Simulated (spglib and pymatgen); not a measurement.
CaCd2Cu9 in P4/mbm

```cif
data_Ca2Cd4Cu18
_chemical_formula_sum 'Ca2 Cd4 Cu18'
_space_group_name_H-M_alt 'P4/mbm'
_space_group_IT_number 127
_space_group_name_Hall '-P 4 2ab'
_cell_length_a 8.34631
_cell_length_b 8.34631
_cell_length_c 5.10368
_cell_angle_alpha 90.000
_cell_angle_beta 90.000
_cell_angle_gamma 90.000
loop_
_atom_site_label
_atom_site_type_symbol
_atom_site_symmetry_multiplicity
_atom_site_Wyckoff_symbol
_atom_site_fract_x
_atom_site_fract_y
_atom_site_fract_z
_atom_site_occupancy
Ca1 Ca 2 a 0.00000 0.00000 0.00000 1
Cd1 Cd 4 g 0.37713 0.12287 0.00000 1
Cu1 Cu 8 j 0.20573 0.06352 0.50000 1
Cu2 Cu 2 c 0.00000 0.50000 0.50000 1
Cu3 Cu 8 k 0.17792 0.32208 0.24732 1
```

### Question
What layers does a cut along (001) meet, and what is the surface unit cell?

### Answer
Surface mesh 8.346 Å × 8.346 Å, angle 90.0°, area 69.66 Å². The stacking repeats (up to a lateral shift) every 5.104 Å. Layers (atoms within 0.1 Å grouped), per mesh:

```
layer  height (Å)    atoms  gap to next (Å)
-----  ----------  -------  ---------------
1            0.00     Cu10             1.29
2            1.29      Cu4             1.26
3            2.55  Ca2 Cd4             1.26
4            3.81      Cu4             1.29
```

Structure: Materials Project mp-1190573, relaxed with DFT. Worked out with spglib and pymatgen to 0.01 Å.
